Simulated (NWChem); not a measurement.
Molecule: CH3BBrCl; SMILES CB(Cl)Br

Program: NWChem. All runs use the structure optimised with PBE-D3(BJ)/def2-SVP. Level: PBE0/def2-SVPD; rows give the wavelength of the field.

```
field    isotropic polarisability (bohr³)  anisotropy (bohr³)
-------  --------------------------------  ------------------
static                               62.7                23.8
1065 nm                              63.3                24.2
589 nm                               64.7                25.4
```
